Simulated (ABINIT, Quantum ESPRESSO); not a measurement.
A Quantum ESPRESSO input for a self-consistent single point of LiMg (P1, 2 atoms in the cell) (DFT, LDA (PZ), plane waves, GBRV 1.5 ultrasoft (LDA) pseudopotentials):

```fortran
&control
 calculation = 'scf',
 prefix = 'scf',
 outdir = './tmp',
 pseudo_dir = './',
 tprnfor = .true.,
 tstress = .true.,
/
&system
 ibrav = 0,
 nat = 2,
 ntyp = 2,
 ecutwfc = 40,
 ecutrho = 200,
 occupations = 'smearing',
 smearing = 'gaussian',
 degauss = 0.0073499,
/
&electrons
 conv_thr = 1e-8,
 mixing_beta = 0.7,
/
ATOMIC_SPECIES
Li     6.9400  li_lda_v1.4.uspp.F.UPF
Mg    24.3050  mg_lda_v1.4.uspp.F.UPF
CELL_PARAMETERS angstrom
   1.51483500     0.87459000     4.97943200
  -1.51483500     0.87459000     4.97943200
   0.00000000    -1.74918000     4.97943200
ATOMIC_POSITIONS crystal
Li   -0.02416200   -0.00285400    0.01715400
Mg    0.52416200    0.50285400    0.48284600
K_POINTS automatic
9 9 9  0 0 0
```

**Question.** Give the ABINIT input for the same structure, mesh, smearing and functional.

**Answer.** One input that does it (others would too):

```
# LiMg, JTH v2.0 LDA PAW
pp_dirpath "./"
pseudos "Li.LDA_PW-JTH.xml, Mg.LDA_PW-JTH.xml"
acell 9.9734538465 9.9734538465 9.9734534754
rprim
         0.2870242664    0.1657134626    0.9434808524
        -0.2870242664    0.1657134626    0.9434808524
         0.0000000000   -0.3314269376    0.9434808875
natom 2
ntypat 2
znucl 3 12
typat 1 2
xcart
        -0.0322781042    1.6955466428    9.9097568416
         0.0322781042    0.0536333572    7.5182551584
      Angstrom
ecut 20
pawecutdg 40
pawxcdev 0
ixc 7
occopt 7
tsmear 0.1 eV
nband 12
kptopt 1
ngkpt 9 9 9
nshiftk 1
shiftk 0 0 0
nstep 80
toldfe 1.0e-09
prtwf 0
prtden 0
```

Basis settings and potentials, where a program has them, do not carry over. This input uses DFT, LDA (PW92), plane waves, PAW (JTH v2.0 LDA PAW). LDA parametrisations can differ slightly between programs.

The starting cell comes from a database of computed structures (which also holds hypothetical and non-ambient phases and stackings), without a prior relaxation at this level. Its atoms were displaced at random from the sites of space group no. 166. For this run, on top of that: lattice scaled by 0.98.
